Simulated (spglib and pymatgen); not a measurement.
Total pair distribution g(r) of the ideal crystal, all pairs weighted alike, broadened by a Gaussian of σ = 0.08 Å:

| r (Å) | g(r) |
|---|---|
| 2.6 | 0.00 |
| 2.7 | 0.01 |
| 2.8 | 0.21 |
| 2.9 | 0.72 |
| 3.0 | 0.51 |
| 3.1 | 0.08 |
| 3.2 | 0.00 |
| 3.3 | 0.00 |
| 3.4 | 0.00 |
| 3.5 | 0.05 |
| 3.6 | 0.44 |
| 3.7 | 1.38 |
| 3.8 | 2.56 |
| 3.9 | 4.17 |
| 4.0 | 4.76 |
| 4.1 | 3.58 |
| 4.2 | 3.12 |
| 4.3 | 2.10 |
| 4.4 | 1.00 |
| 4.5 | 0.24 |
| 4.6 | 0.05 |
| 4.7 | 0.33 |
| 4.8 | 1.01 |
| 4.9 | 1.36 |
| 5.0 | 0.92 |
| 5.1 | 0.42 |
| 5.2 | 0.55 |
| 5.3 | 0.51 |
| 5.4 | 0.14 |
| 5.5 | 0.04 |
| 5.6 | 0.17 |
| 5.7 | 0.17 |
| 5.8 | 0.09 |
| 5.9 | 0.36 |
| 6.0 | 0.77 |

### Question
Pick the candidate that matches the pair distribution.
A. Cs2Sb, Pnma (No. 62), a = 16.3429 Å, b = 6.4420 Å, c = 11.2824 Å, α = β = γ = 90.00°
B. Sb2S3, Pmn2₁ (No. 31), a = 3.8774 Å, b = 12.2011 Å, c = 11.2143 Å, α = β = γ = 90.00°
C. Sb2S3, Pnma (No. 62), a = 11.8001 Å, b = 3.8447 Å, c = 11.3671 Å, α = β = γ = 90.00°
D. Sb2O3, Fd-3m, origin choice 1 (No. 227), a = b = c = 11.2208 Å, α = β = γ = 90.00°

### Answer
A, Cs2Sb, Pnma (No. 62), a = 16.3429 Å, b = 6.4420 Å, c = 11.2824 Å, α = β = γ = 90.00°

Other candidates: Sb2S3, DFT-relaxed, Materials Project mp-2809; Sb2O3, DFT-relaxed, Materials Project mp-1999; Sb2S3, DFT-relaxed, Materials Project mp-1189633.

Structure: Materials Project mp-1191118, relaxed with DFT. Worked out with spglib and pymatgen to 0.01 Å.
